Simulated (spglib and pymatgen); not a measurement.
**CsMo6Se7: one structure**

Space group R-3, hexagonal axes (No. 148); a = b = 9.885 Å, c = 24.761 Å, α = β = 90.00°, γ = 120.00°

```
atom  site  symmetry       x       y       z
----  ----  --------  ------  ------  ------
Cs      6c        3.  0.0000  0.0000  0.3741
Mo     18f         1  0.1652  0.1440  0.1388
Mo     18f         1  0.0160  0.1646  0.0449
Se     18f         1  0.3196  0.2870  0.0476
Se     18f         1  0.0365  0.3236  0.1312
Se      6c        3.  0.0000  0.0000  0.2206
```

Q: Which lines does a powder of this crystal give with neutron radiation (λ = 1.5401 Å)?

A: Simulated powder pattern, neutron, λ = 1.5401 Å (kinematic, ideal powder, no thermal factors, coherent scattering alone; the 30 strongest lines at most, above 1 %, up to 2θ = 90°):

```csv
2θ (°),I/Imax (%),hkl
10.92,99,(1 0 -1 1)
28.14,47,(2 -1 -1 6)+(1 1 -2 6)
31.31,34,(3 0 -3 0)
33.03,14,(3 -2 -1 5)+(1 2 -3 5)
37.78,12,(1 0 -1 10)
38.03,23,(4 -3 -1 1)+(1 3 -4 1)
40.65,25,(4 -3 -1 4)+(1 3 -4 4)
41.43,17,(0 1 -1 11)
42.16,22,(3 1 -4 5)+(4 -1 -3 5)
42.59,100,(2 2 -4 6)+(4 -2 -2 6)
43.82,29,(0 0 0 12)
46.78,13,(5 -3 -2 2)+(2 3 -5 2)
49.90,46,(5 -3 -2 5)+(2 3 -5 5)
53.29,26,(3 2 -5 7)+(5 -2 -3 7)
54.84,21,(3 0 -3 12)+(0 3 -3 12)
60.06,16,(3 2 -5 10)+(5 -2 -3 10)
65.33,26,(6 0 -6 0)
68.25,19,(4 -2 -2 15)+(2 2 -4 15)
72.41,25,(1 6 -7 1)+(7 -6 -1 1)
72.88,20,(4 -3 -1 16)+(1 3 -4 16)
76.67,13,(3 1 -4 17)+(4 -1 -3 17)
78.62,14,(3 2 -5 16)+(5 -2 -3 16)
79.68,18,(2 2 -4 18)+(4 -2 -2 18)
80.87,31,(5 3 -8 5)+(8 -3 -5 5)
82.02,24,(6 0 -6 12)+(0 6 -6 12)
82.33,15,(5 -3 -2 17)+(2 3 -5 17)
83.55,19,(8 -5 -3 7)+(3 5 -8 7)
83.64,19,(1 6 -7 10)+(7 -6 -1 10)
85.98,35,(7 -1 -6 11)+(6 1 -7 11)
89.22,18,(8 -5 -3 10)+(7 0 -7 10)
```

The structure is the DFT-relaxed one (GGA, GGA+U or r2SCAN) of Materials Project entry mp-5883. Worked out with spglib and pymatgen to 0.01 Å.
